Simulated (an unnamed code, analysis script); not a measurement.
Some values are withheld and marked by numbers in brackets.

**SrMn2As2: spin spirals and exchange**

It takes space group P-3m1 (No. 164, trigonal). The conventional cell has a = 4.076 Å, b = 4.076 Å, c = 7.351 Å, α = 90.00°, β = 90.00°, γ = 120.00°. Nearest to Sr lie 6 As at 3.14 Å. Mn has 4 As at 2.43 to 2.48 Å nearest. Nearest to As lie 4 Mn at 2.43 to 2.48 Å and 3 Sr at 3.14 Å. Farther neighbours are not listed.

```yaml
method: PBE, PAW set soft_2; spin spirals by the generalised Bloch theorem, no spin–orbit coupling (and 2 further levels or steps)
program: the unnamed code and analysis script 1
settings_of_one_run: cutoff 420 eV, 12×12×4 k-mesh, Fermi-Dirac occupations, smearing width 0.05 eV, cone angle 90 °, directions locked on, wavevectors 8, starting moments 0 3.32 -3.32 0 0 μB
notes: In doubt: warnings of the run leave room for a lower electronic state (unnamed code), so energies may not be the lowest and differences between runs may mislead. The program’s warnings: symmetry auto disabled. No spin model is given, since this treatment keeps to cells with one magnetic atom. States with other phases between the sublattices can lie lower than any point of this path.
lowest_point_of_the_path: [1]
highest_point: 109 meV a magnetic atom
```

**Question.** What are the withheld values?

[1] lowest point of the path (SrMn2As2): q = (0.167, 0, 0), -2.02 meV a magnetic atom from q = 0. The lowest point, q = (0.167, 0, 0), gains only 2.0 meV a magnetic atom, so little that mesh and basis steps could decide it.

Wall times in the study that this comes from, which may hold more runs than are used here (unnamed code, SrMn2As2, 5 atoms, cutoff 420 eV), on shared hosts:

| run | level | k-mesh | hardware | runs | wall time |
| --- | --- | --- | --- | --- | --- |
| SCF (altered settings) | PBE, spin spiral | 6×6×2 | 4 threads of Arm Neoverse V1 | 1 | 80 s |
| SCF | PBE, spin-polarised | 8×8×4 | 1 thread of Arm Neoverse V1 | 2 | 32 to 46 s each |
| SCF, from a saved state | PBE, spin-polarised | 11×11×6 | 4 threads of Arm Neoverse V1 | 1 | 20 s |
| SCF, from a saved state | PBE, spin spiral | 12×12×4 | 1 thread of Arm Neoverse V1 | 8 | 15 to 39 min each |

Each time is that of one step. Some steps read the files of earlier runs, which need not all be listed here.

[Logs and program files are shortened in this print: banners, set-up blocks, solver, clock and traceback lines can be left out without a mark of their own.]

[Logs are printed without paths, hosts, clocks, repeated set-up lines and the standing remarks that a program may print on its own settings, such as how far it seeks lower states.]

[Hosts, paths, dates, database ids (printed as entryN), source tags and the programs' standing remarks are cut or masked in the printed files.]
